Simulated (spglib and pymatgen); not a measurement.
Simulated powder pattern, Cu Kα, λ = 1.54184 Å (kinematic, ideal powder, no thermal factors, no anomalous dispersion; the 14 strongest lines at most, above 1 %, up to 2θ = 90°):

```csv
2θ (°),I/Imax (%)
21.35,11
23.55,12
30.09,100
36.72,68
42.87,11
43.48,14
48.18,27
58.19,36
62.07,26
66.13,12
71.55,8.4
78.10,7.6
82.52,13
85.90,11
```

Task: Pick the candidate that matches the pattern.
A) EuBiAu, P6₃mc (No. 186), a = b = 4.8460 Å, c = 8.3014 Å, α = β = 90.00°, γ = 120.00°
B) Eu(Ag2Sb)2, R-3m, hexagonal axes (No. 166), a = b = 4.7207 Å, c = 24.8468 Å, α = β = 90.00°, γ = 120.00°
C) EuAgBi, P6₃/mmc (No. 194), a = b = 4.8948 Å, c = 8.3251 Å, α = β = 90.00°, γ = 120.00°
D) EuAgP, P6₃/mmc (No. 194), a = b = 4.3748 Å, c = 8.0456 Å, α = β = 90.00°, γ = 120.00°

Result: C, EuAgBi, P6₃/mmc (No. 194), a = b = 4.8948 Å, c = 8.3251 Å, α = β = 90.00°, γ = 120.00°

Other candidates: EuAgP, DFT-relaxed, Materials Project mp-20482; Eu(Ag2Sb)2, DFT-relaxed, Materials Project mp-1078223; EuBiAu, DFT-relaxed, Materials Project mp-1018695.

The structure is the DFT-relaxed one (GGA, GGA+U or r2SCAN) of Materials Project entry mp-23378. Analysis: spglib and pymatgen, 0.01 Å.
